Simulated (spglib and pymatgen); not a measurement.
```yaml
crystal:
  lattice:
    - [4.47865, 2.58575, 5.54617]
    - [-4.47865, 2.58575, 5.54617]
    - [0.00000, -5.17151, 5.54617]
  atoms:
    - { symbol: Ce, position: [0.00000, 0.00000, 0.00000] }
    - { symbol: Ce, position: [0.20705, 0.20705, 0.20705] }
    - { symbol: Ce, position: [0.79295, 0.79295, 0.79295] }
    - { symbol: Ce, position: [0.38897, 0.66125, 0.16710] }
    - { symbol: Ce, position: [0.61103, 0.33875, 0.83290] }
    - { symbol: Ce, position: [0.16710, 0.38897, 0.66125] }
    - { symbol: Ce, position: [0.83290, 0.61103, 0.33875] }
    - { symbol: Ce, position: [0.66125, 0.16710, 0.38897] }
    - { symbol: Ce, position: [0.33875, 0.83290, 0.61103] }
    - { symbol: Pt, position: [0.04492, 0.84108, 0.40614] }
    - { symbol: Pt, position: [0.95508, 0.15892, 0.59386] }
    - { symbol: Pt, position: [0.40614, 0.04492, 0.84108] }
    - { symbol: Pt, position: [0.59386, 0.95508, 0.15892] }
    - { symbol: Pt, position: [0.84108, 0.40614, 0.04492] }
    - { symbol: Pt, position: [0.15892, 0.59386, 0.95508] }
```

**Question.** Give the reciprocal lattice vectors (with 2π) and the volume of the Brillouin zone.

**Answer.** rows in 1/Å:
```
 0.7015   0.4050   0.3776
-0.7015   0.4050   0.3776
 0.0000  -0.8100   0.3776
```

Zone volume 0.6437 Å⁻³.

**Question.** How many irreducible k-points remain of a Γ-centred 6×6×6 mesh, with time reversal?

**Answer.** 40 of 216.

Structure: Materials Project mp-1104731, relaxed with DFT. (spglib and pymatgen; tolerance 0.01 Å.)
